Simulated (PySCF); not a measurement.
Gas-phase reaction: C3H3 (propargyl) + 3 C3H7 (n-propyl) → 3 C4H8 (isobutene)

Energies from PySCF (xtb for GFN2), thermal terms from the rigid-rotor harmonic-oscillator model, ideal gas at 1 bar. The comparison is the NASA 1993 polynomial table, which mixes measured and estimated data. † marks an energy on the PBE0/def2-TZVP geometry and frequencies; other levels use their own. MP2 freezes the core. Open shells (unrestricted): C3H3 (propargyl) (multiplicity 2), C3H7 (n-propyl) (multiplicity 2); the rest are closed-shell singlets. GFN2 has no spin-polarisation term. B3LYP is the form with VWN-RPA correlation. MP2 isn't extrapolated to the basis-set limit. The table's entry may be an old estimate for C3H3 (propargyl), C3H7 (n-propyl) (not checked at source). Warning, point group unlike the PBE0 one: C3H7 (n-propyl) (GFN2-xTB). Warning, spin contamination: C3H3 (propargyl) (HF/def2-TZVP†, MP2/def2-SVP†, MP2/def2-TZVPP†).

```json
[
 {"level": "table", "ΔH°(298 K), kJ": "-698.8"},
 {"level": "B3LYP/def2-TZVP†", "ΔH°(298 K), kJ": "-644.2"},
 {"level": "BLYP/def2-TZVP†", "ΔH°(298 K), kJ": "?"},
 {"level": "GFN2-xTB", "ΔH°(298 K), kJ": "-851.0"},
 {"level": "HF/def2-TZVP†", "ΔH°(298 K), kJ": "-451.8"},
 {"level": "MP2/def2-SVP†", "ΔH°(298 K), kJ": "?"},
 {"level": "MP2/def2-TZVPP†", "ΔH°(298 K), kJ": "?"},
 {"level": "PBE/def2-TZVP†", "ΔH°(298 K), kJ": "-667.0"},
 {"level": "ωB97M-V/def2-TZVP†", "ΔH°(298 K), kJ": "?"}
]
```

Problem. Some entries are withheld; supply them.

Solution. 
- BLYP/def2-TZVP†, ΔH°(298 K), kJ: -637.1
- MP2/def2-SVP†, ΔH°(298 K), kJ: -743.2
- MP2/def2-TZVPP†, ΔH°(298 K), kJ: -757.8
- ωB97M-V/def2-TZVP†, ΔH°(298 K), kJ: -699.7
